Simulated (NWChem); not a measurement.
|  | SMILES | formula | geometry optimised at |
|---|---|---|---|
| A | FC(F)(Cl)Br | CBrClF2 | B3LYP/6-31G* (spherical d) |
| B | [SH][HfH]([SH])[SH] | HfH4S3 | PBE0/def2-SVP |
| C | C=C([SiH3])[SiH3] | C2H8Si2 | PBE0/def2-SVP |
| D | O=C1CC[SiH2]1 | C3H6OSi | B3LYP/6-31G* (spherical d) |

Question: Rank by dipole moment, lowest first, as NWChem gives it at MN15-L/def2-SVP; def2 core potentials past Kr. Flexible species stand in one conformer each, which need not be the lowest.

Answer: A (0.29 D), C (1.02 D), B (1.62 D), D (2.64 D)
